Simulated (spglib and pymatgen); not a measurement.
The cell below is in an arbitrary setting: basis, origin, orientation and order of atoms are not standard.

```yaml
crystal:
  lattice:
    - [0.00000, 4.34071, -7.83389]
    - [4.34071, 0.00000, 7.83389]
    - [4.34071, 0.00000, 0.00000]
  atoms:
    - { symbol: Ce, position: [0.80534, 0.88023, 0.98331] }
    - { symbol: Ga, position: [0.30534, 0.22935, 0.13419] }
    - { symbol: Ga, position: [0.30534, 0.05283, 0.81071] }
    - { symbol: Ga, position: [0.30534, 0.53111, 0.83243] }
    - { symbol: Ga, position: [0.80534, 0.55283, 0.81071] }
    - { symbol: Ga, position: [0.30534, 0.70763, 0.15591] }
    - { symbol: Ga, position: [0.80534, 0.20763, 0.15591] }
    - { symbol: Pd, position: [0.80534, 0.38023, 0.48331] }
```

**Question.** Determine the space group and list the independent atoms.

**Answer.** Tetragonal, point group 4/mmm, Pearson symbol tP8; the primitive cell holds 8 atoms. Sites, in one of the equivalent choices of origin:

Space group P4/mmm (No. 123); a = b = 4.3407 Å, c = 7.8339 Å, α = β = γ = 90.00°

| atom | site | symmetry | x | y | z |
|---|---|---|---|---|---|
| Ce | 1a | 4/mmm | 0.0000 | 0.0000 | 0.0000 |
| Ga | 2h | 4mm | 0.5000 | 0.5000 | 0.1509 |
| Ga | 4i | 2mm. | 0.0000 | 0.5000 | 0.3274 |
| Pd | 1b | 4/mmm | 0.0000 | 0.0000 | 0.5000 |

Structure: Materials Project mp-580215, relaxed with DFT. By spglib and pymatgen, symprec 0.01 Å.
